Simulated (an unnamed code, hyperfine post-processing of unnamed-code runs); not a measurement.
# Reading the 7Li spectrum of Li2CoSnP2O8

Calculated values: DFT, PBEsol+U, plane-wave PAW, default files (PAW set soft_2), collinear spin, scalar-relativistic (unnamed code), contact and point-dipole shifts scaled to 298 K with Θ = 0 K (a pure Curie law); spin-only moments, above the ordering temperature.

```xyz
28
Lattice="4.9505 0.0000 0.0000 0.0000 5.9066 0.0000 -2.1925 0.0000 11.8804" Properties=species:S:1:pos:R:3 pbc="T T T"
Sn    3.1501    1.4766    8.5338
Sn   -0.3920    4.4299    3.3467
Co    0.4512    4.4299    9.7160
Co    2.3068    1.4766    2.1644
P    -0.8764    4.4299    7.2018
P     0.7907    1.4766   10.9021
P     1.9673    4.4299    0.9783
P     3.6344    1.4766    4.6786
O     2.7676    1.4766    5.9533
O     2.5785    4.4299    6.9197
O    -0.4196    5.6399    8.1291
O    -0.4196    3.2200    8.1291
O     1.4506    2.7505   10.2698
O     1.4506    0.2028   10.2698
O    -0.7428    1.4766   10.7293
O    -0.7418    4.4299   11.3848
O     3.4998    1.4766    0.4957
O     3.5008    4.4299    1.1511
O     1.3074    5.7038    1.6106
O     1.3074    3.1560    1.6106
O     3.1776    2.6866    3.7514
O     3.1776    0.2667    3.7514
O     0.1795    1.4766    4.9607
O    -0.0096    4.4299    5.9271
Li    0.0000    2.9533    0.0000
Li    0.0000    0.0000    0.0000
Li    1.3790    2.9533    5.9402
Li    1.3790    0.0000    5.9402
```

7Li MAS at 11.7 T (193.6 MHz), 20 kHz, 298 K; contact and dipolar shift alone, no orbital or quadrupolar part; lines under 1.5 % of the strongest are left out. Lines of the NMR spectrum (strongest = 100):

```csv
position (ppm),intensity
-660.0,3.4
-556.7,9.2
-453.4,20
-408.8,6.5
-350.1,30
-305.5,37
-246.9,30
-202.2,100
-143.6,24
-98.9,71
-40.3,29
4.4,42
63.0,40
107.7,13
166.3,52
210.9,43
269.6,77
314.2,30
372.9,50
417.5,29
476.2,20
520.8,13
579.5,6.2
624.1,5.2
```

**Question.** Which lines are isotropic ones rather than spinning sidebands, and which Li atoms give them?

Sidebands are spaced by 103 ppm (the spinning rate over the resonance of 193.6 MHz). An isotropic line need not be the tallest: it is the area-weighted centre of its own family of sidebands, and the one that stays put when the rate is changed. Isotropic shifts: 63 ppm for atom 25 and the 1 atom equivalent to it (4 Co through links of 116° (2) and 126° (2)), reduced anisotropy -654 ppm; 4 ppm for atom 27 and the 1 atom equivalent to it (no Co linked through a nearest anion), reduced anisotropy 582 ppm. The families' total areas stand as 1:1; where areas are equal the match rests on the calculation.

Wall times in the study that this comes from, which may hold more runs than are used here (unnamed code, Li2CoSnP2O8, 28 atoms, cutoff 420 eV), all on 4 threads of Arm Neoverse V1, shared host:

| run | level | k-mesh | runs | wall time |
| --- | --- | --- | --- | --- |
| relaxation of atoms and fields at the nuclei | PBEsol+U, spin-polarised | 5×4×2 | 1 | 3.9 min |
| SCF and fields at the nuclei | PBEsol+U, spin-polarised | 5×4×2 | 2 | 92 s to 2.5 min each |
| SCF and fields at the nuclei | LDA+U, spin-polarised | 5×4×2 | 1 | 67 s |
| SCF and fields at the nuclei | PBEsol, spin-polarised | 5×4×2 | 1 | 58 s |
| SCF and fields at the nuclei (altered settings) | PBEsol+U, spin-polarised | 6×5×2 | 1 | 7.1 min |

[Logs are printed without paths, hosts, clocks, repeated set-up lines and the standing remarks that a program may print on its own settings, such as how far it seeks lower states.]

[Hosts, paths, dates, database ids (printed as entryN), source tags and the programs' standing remarks are cut or masked in the printed files.]
